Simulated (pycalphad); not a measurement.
## Effect of Cu content in Al-Cu-Mg

CALPHAD calculation (pycalphad, COST 507 light-alloy database (1999)), 1 atm. These are 1990s assessments: newer ones move some temperatures and phases. Amounts are mole fractions of atoms.

```tsv
alloy	liquidus (°C)	first solid	solidus (°C)	phases at 267 °C
Al-2.05Cu-1.42Mg (at.%)	642	fcc	540	fcc 0.93, SPHASE 0.04, ALCU_THETA 0.03
Al-4.11Cu-1.42Mg (at.%)	630	fcc	525	fcc 0.87, ALCU_THETA 0.09, SPHASE 0.04
Al-8.21Cu-1.42Mg (at.%)	605	fcc	522	fcc 0.75, ALCU_THETA 0.21, SPHASE 0.04
Al-16.42Cu-1.42Mg (at.%)	549	fcc	510	fcc 0.50, ALCU_THETA 0.46, SPHASE 0.05
```

Database names, with the compositions (at.%) that they take in these runs: ALCU_THETA: Al 67 Cu 32; SPHASE: Al 50 Cu 25 Mg 25.
